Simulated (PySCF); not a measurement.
Gas-phase reaction: 4 GeH₂Cl₂ ⇌ Ge₂H₆ + 2 GeHCl₃ + 2 Cl

Energies from PySCF, thermal terms from the rigid-rotor harmonic-oscillator model, ideal gas at 1 bar. † marks an energy on the PBE0/def2-TZVP geometry and frequencies. CCSD(T) freezes the core. Open shells (unrestricted): Cl (multiplicity 2, electronic degeneracy 6); the rest are closed-shell singlets. Spin-orbit splitting is ignored; it lowers the true energy and changes the entropy of Cl. Ge: all electrons, no relativistic terms. CCSD(T) isn't extrapolated to the basis-set limit; its ΔH°(298 K) is 464.2 kJ in def2-SVP and 504.8 kJ in def2-TZVPP. The harmonic model lacks anharmonicity and excited electronic states, which grow with temperature; levels with a mode under 35 cm⁻¹ are left out. Internal rotation in Ge₂H₆ is treated as a harmonic vibration of one conformer, which makes the entropy rough.

| level | ΔE electronic, kJ | ΔH°(298 K), kJ | ΔS°(298 K), J/K | ΔG°(1200 K), kJ |
|---|---|---|---|---|
| CCSD(T)/def2-SVP† | 468 | 464 | 92 | 342 |
| PBE/def2-TZVP† | 536 | 533 | 92 | 411 |
| PBE0/def2-SVP† | 517 | 513 | 92 | 391 |
| r2SCAN/def2-TZVP† | 533 | 530 | 92 | 408 |
| ωB97M-V/def2-TZVP† | 538 | 535 | 92 | 413 |
ΔH° is lowest at CCSD(T)/def2-SVP† and highest at ωB97M-V/def2-TZVP†. No reference value is set beside these.
